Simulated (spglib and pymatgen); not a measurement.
## Dy3S3N in Pnma

Space group Pnma (No. 62); a = 11.920 Å, b = 3.811 Å, c = 12.878 Å, α = β = γ = 90.00°

| atom | site | symmetry | x | y | z |
|---|---|---|---|---|---|
| Dy | 4c | .m. | 0.2102 | 0.2500 | 0.8591 |
| Dy | 4c | .m. | 0.0647 | 0.2500 | 0.6324 |
| Dy | 4c | .m. | 0.0484 | 0.2500 | 0.1426 |
| S | 4c | .m. | 0.3674 | 0.2500 | 0.4900 |
| S | 4c | .m. | 0.0941 | 0.2500 | 0.4021 |
| S | 4c | .m. | 0.2761 | 0.2500 | 0.1917 |
| N | 4c | .m. | 0.0334 | 0.2500 | 0.7980 |

Q: Decompose the zone-centre vibrations into irreducible representations and say which are IR or Raman active.

A: Point group mmm, 28 atoms in the primitive cell, 84 modes. Γ = 14Ag + 7B1g + 14B2g + 7B3g + 7Au + 14B1u + 7B2u + 14B3u. Acoustic: B1u + B2u + B3u. IR active: 13B1u + 6B2u + 13B3u. Raman active: 14Ag + 7B1g + 14B2g + 7B3g. Silent: 7Au. (Labels as in phonopy's character tables, standard setting.)

Coordinates from mp-556247 of the Materials Project (computed, not measured). By spglib and pymatgen, symprec 0.01 Å.
